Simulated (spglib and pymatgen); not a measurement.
## K2PbO3: a form to analyse

An unreduced description of a crystal follows.

```yaml
crystal:
  lattice:
    - [-3.03383, 3.37726, -3.95802]
    - [-4.89597, 3.03468, 1.75958]
    - [10.13011, 6.39199, 6.85450]
  atoms:
    - { symbol: K, position: [0.60852, 0.39495, 0.87550] }
    - { symbol: K, position: [0.35852, 0.08309, 0.62550] }
    - { symbol: K, position: [0.17038, 0.08309, 0.12550] }
    - { symbol: K, position: [0.54666, 0.39495, 0.12550] }
    - { symbol: K, position: [0.04666, 0.70681, 0.62550] }
    - { symbol: K, position: [0.67038, 0.39495, 0.62550] }
    - { symbol: K, position: [0.85852, 0.70681, 0.12550] }
    - { symbol: K, position: [0.10852, 0.39495, 0.37550] }
    - { symbol: O, position: [0.82268, 0.39495, 0.47562] }
    - { symbol: O, position: [0.89436, 0.00899, 0.77538] }
    - { symbol: O, position: [0.00840, 0.00899, 0.27538] }
    - { symbol: O, position: [0.09460, 0.39495, 0.97562] }
    - { symbol: O, position: [0.62244, 0.78091, 0.27538] }
    - { symbol: O, position: [0.39436, 0.39495, 0.27538] }
    - { symbol: O, position: [0.50840, 0.78091, 0.77538] }
    - { symbol: O, position: [0.59460, 0.00899, 0.47562] }
    - { symbol: O, position: [0.12244, 0.39495, 0.77538] }
    - { symbol: O, position: [0.70864, 0.00899, 0.97562] }
    - { symbol: O, position: [0.32268, 0.78091, 0.97562] }
    - { symbol: O, position: [0.20864, 0.78091, 0.47562] }
    - { symbol: Pb, position: [0.27519, 0.06162, 0.87550] }
    - { symbol: Pb, position: [0.94185, 0.72828, 0.87550] }
    - { symbol: Pb, position: [0.77519, 0.06162, 0.37550] }
    - { symbol: Pb, position: [0.44185, 0.72828, 0.37550] }
```

Task: Find the space group, the conventional cell and the occupied Wyckoff positions.

Result: Hexagonal, point group 6/mmm, Pearson symbol hP24; the primitive cell holds 24 atoms. Sites, in one of the equivalent choices of origin:

Space group P6₃/mcm (No. 193); a = b = 6.0230 Å, c = 12.4171 Å, α = β = 90.00°, γ = 120.00°

```csv
atom,site,symmetry,x,y,z
K,6g,m2m,0.3119,0.3119,0.2500
K,2b,-3.m,0.0000,0.0000,0.0000
Pb,4d,3.2,0.3333,0.6667,0.0000
O,12k,..m,0.6140,0.6140,0.1001
```

Coordinates from mp-561277 of the Materials Project (computed, not measured). By spglib and pymatgen, symprec 0.01 Å.
